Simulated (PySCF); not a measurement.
Gas-phase reaction: 5 SF3 = S2 + 3 SF5

Computed with PySCF and rigid-rotor harmonic-oscillator thermochemistry at 1 bar. 'Table' is the NASA 1993 thermochemical table (part measured, part estimated). After a fit of one offset per element over all species, the range-separated, M06-2X, PBE0/def2-QZVP and CCSD(T)/def2-TZVPP enthalpies, where run, lie to one side of the table for SF3 (+47 kJ/mol), SF5 (+45 kJ/mol): a fault of the table's entry, another state or a shared error of the levels is possible; this was not checked at source. S°(298 K) at PBE0/def2-TZVP differs from the NASA 1993 table for SF3 (+10 J/mol/K); whether the harmonic model or the table's entry is off was not settled. † marks an energy on the PBE0/def2-TZVP geometry and frequencies; other levels use their own. 6-31G* has spherical d functions here. Open shells (unrestricted): SF3 (multiplicity 2), S2 (multiplicity 3), SF5 (multiplicity 2). B3LYP is the form with VWN-RPA correlation. For this reaction the table lies outside the span of B3LYP, M06-2X, MP2, PBE0, r2SCAN, ωB97M-V, ωB97X-V in their largest bases here; which side is off was not settled. The harmonic model lacks anharmonicity and excited electronic states, which grow with temperature; levels with a mode under 35 cm⁻¹ are left out. The table's entry may be an old estimate for SF3, S2, SF5 (not checked at source).

```json
[
 {"level": "table", "ΔH°(298 K), kJ": "-81.8", "minus table": "-", "ΔG°(1000 K), kJ": "205.7"},
 {"level": "B3LYP/6-31G*", "ΔH°(298 K), kJ": "-157.4", "minus table": "-75.6", "ΔG°(1000 K), kJ": "155.4"},
 {"level": "PBE/def2-TZVP†", "ΔH°(298 K), kJ": "-81.2", "minus table": "0.6", "ΔG°(1000 K), kJ": "249.4"},
 {"level": "PBE0/def2-QZVP†", "ΔH°(298 K), kJ": "-178.4", "minus table": "-96.6", "ΔG°(1000 K), kJ": "152.3"},
 {"level": "PBE0/def2-TZVP", "ΔH°(298 K), kJ": "-194.3", "minus table": "-112.5", "ΔG°(1000 K), kJ": "136.4"},
 {"level": "r2SCAN/def2-TZVP†", "ΔH°(298 K), kJ": "-217.8", "minus table": "-136.0", "ΔG°(1000 K), kJ": "112.8"}
]
```
